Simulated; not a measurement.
Pulling on the Si1–Si2 bond in H4Si2 (SMILES [SiH2]=[SiH2]) (multiplicity 1 held, fragments rigid). Energies count from the point at 2.159 Å.
Geometry at that point (charge 0, multiplicity 1):
```json
[
 {"atom": "Si", "x (Å)": "-1.0632", "y (Å)": "-0.0337", "z (Å)": "0.1832"},
 {"atom": "Si", "x (Å)": "1.0632", "y (Å)": "0.0337", "z (Å)": "-0.1832"},
 {"atom": "H", "x (Å)": "-1.8786", "y (Å)": "1.1724", "z (Å)": "-0.0738"},
 {"atom": "H", "x (Å)": "-1.8023", "y (Å)": "-1.2861", "z (Å)": "-0.0831"},
 {"atom": "H", "x (Å)": "1.8786", "y (Å)": "-1.1724", "z (Å)": "0.0738"},
 {"atom": "H", "x (Å)": "1.8023", "y (Å)": "1.2861", "z (Å)": "0.0831"}
]
```

R- and RO- levels are restricted; in cc, def2 and unpolarised 6-31G sets they are followed outwards from rest. U- levels take the lowest unrestricted solution at each point, which mixes spins at long bonds. Active spaces are followed from a long bond inwards. Levels need not reach the same state.

Correlated levels freeze the cores.

Programs: an electronic-structure code (Gaussian orbitals). Values without a source in brackets are computed.

Energies in kcal/mol.

| R (Å) | R-HF/cc-pV(D+d)Z | U-HF/cc-pV(D+d)Z | R-SCS-MP2/cc-pV(D+d)Z | FIC-NEVPT4(SD) on CASSCF(4,4)/cc-pV(D+d)Z | FIC-MRCISD+Q on CASSCF(4,4)/cc-pV(D+d)Z |
|---|---|---|---|---|---|
| 1.727 | 74.3 | 78.9 | 76.8 | 79.0 | 78.8 |
| 1.943 | 13.5 | 17.7 | 15.1 | 16.5 | 16.4 |
| 2.159 | 0.0 | 0.0 | 0.0 | 0.0 | 0.0 |
| 2.375 | 8.3 | 1.6 | 6.3 | 4.5 | 4.6 |
| 2.591 | 24.8 | 11.8 | 21.7 | 17.3 | 17.6 |
| 2.915 | 49.1 | 32.2 | 49.6 | 39.8 | 40.2 |
| 3.238 | 61.6 | 49.2 | 68.7 | 59.1 | 59.5 |
| 3.778 | 63.9 | 54.4 | 73.5 | 74.0 | 72.8 |
| 4.318 | 62.7 | 54.1 | 73.0 | 73.5 | 72.2 |
| 4.965 | 62.0 | 53.8 | 72.7 | 73.1 | 71.9 |
| 5.829 | 61.8 | 53.7 | 72.6 | 73.1 | 71.9 |
| 6.908 | 61.8 | 53.7 | 72.7 | 73.2 | 71.9 |

Doubts at one or more of the structures used: a restricted determinant that unrestricted orbitals would lower (R-HF/cc-pV(D+d)Z, R-SCS-MP2/cc-pV(D+d)Z); a spin-contaminated determinant (U-HF/cc-pV(D+d)Z).

The program is a quantum-chemistry and plane-wave code.
